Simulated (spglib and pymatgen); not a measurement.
# LaMg: one structure

An unreduced description of a crystal follows.

```
LaMg
1.0
    5.61547     0.00000    -5.78901
    5.61547     0.00000     5.78901
    5.61547    -3.80146     0.00000
La Mg
4 4
Direct
  0.43876   0.06479   0.85026
  0.98186   0.02169   0.85026
  0.93876   0.56479   0.85026
  0.48186   0.52169   0.85026
  0.98869   0.51486   0.35026
  0.48869   0.01486   0.35026
  0.93193   0.07162   0.35026
  0.43193   0.57162   0.35026
```

Reduce this cell to its standard setting and name the space group.

Orthorhombic, point group mmm, Pearson symbol oP4; the primitive cell holds 4 atoms. Sites, in one of the equivalent choices of origin:

Space group Pmma (No. 51); a = 5.6155 Å, b = 3.8015 Å, c = 5.7890 Å, α = β = γ = 90.00°

```tsv
atom	site	symmetry	x	y	z
La	2e	mm2	0.2500	0.0000	0.2069
Mg	2f	mm2	0.2500	0.5000	0.6932
```

The structure is the DFT-relaxed one (GGA, GGA+U or r2SCAN) of Materials Project entry mp-1094739. (spglib and pymatgen; tolerance 0.01 Å.)
